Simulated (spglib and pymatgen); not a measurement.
Space group P4/nmm, origin choice 1 (No. 129); a = 4.056 Å, b = 4.056 Å, c = 14.173 Å, α = 90.00°, β = 90.00°, γ = 90.00°

```
atom  site  symmetry       x       y       z
----  ----  --------  ------  ------  ------
La      2c       4mm  0.0000  0.5000  0.4123
Bi      2c       4mm  0.5000  0.0000  0.1322
S       2c       4mm  0.0000  0.5000  0.1100
S       2c       4mm  0.5000  0.0000  0.3098
O       2b      -4m2  0.5000  0.5000  0.5000
```

Question: List the strongest reflections for Cu Kα radiation (λ = 1.54184 Å).

Answer: Simulated powder pattern, Cu Kα, λ = 1.54184 Å (kinematic, ideal powder, no thermal factors, no anomalous dispersion; the 30 strongest lines at most, above 1 %, up to 2θ = 90°):

```csv
2θ (°),d (Å),I/Imax (%),hkl
18.78,4.724,17,(003)
22.81,3.899,15,(101)
25.13,3.543,31,(004)
25.30,3.520,100,(102)
31.19,2.868,64,(110)
33.59,2.668,5.7,(104)
36.66,2.451,8.3,(113)
38.76,2.323,24,(105)
40.47,2.229,44,(114)
44.38,2.041,16,(106)
44.69,2.028,27,(200)
44.76,2.025,6.5,(007)
48.88,1.863,6.0,(203)
50.75,1.799,3.8,(211)
51.96,1.760,18,(204)
52.05,1.757,30,(212)
55.56,1.654,17,(117)
60.61,1.528,13,(215)
63.36,1.468,9.8,(109)
64.81,1.439,10,(216)
65.05,1.434,8.9,(220)
65.10,1.433,8.8,(207)
70.90,1.329,7.2,(224)
70.98,1.328,6.2,(302)
73.90,1.282,11,(310)
79.48,1.206,12,(314)
80.83,1.189,10,(219)
81.98,1.175,6.3,(1 1 11)
82.42,1.170,4.8,(227)
87.89,1.111,7.5,(322)
```

Structure: Materials Project mp-1078397, relaxed with DFT. By spglib and pymatgen, symprec 0.01 Å.
